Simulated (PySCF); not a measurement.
Cartesian coordinates (Å):
```xyz
8

C      1.5199    -0.0468    -0.3538
Si    -0.0285     0.5325     0.2206
C     -1.4949    -0.4209     0.1602
H      2.4214     0.5538    -0.3111
H      1.6397    -1.0373    -0.7787
H     -0.1014     1.8968     0.7856
H     -1.5079    -1.4278    -0.2421
H     -2.4483    -0.0504     0.5193
```
Charge 0, spin multiplicity 2.

**Question.** Estimate the highest occupied spin orbital, dipole moment and total energy that PBE0-D3(BJ)/def2-TZVP run with PySCF 2.14.0 returns for this input.

**Answer.** 
| Quantity | Result |
|---|---|
| highest occupied spin orbital | -6.52 eV |
| dipole moment | 0.02 D |
| total energy | -368.4334 Ha |
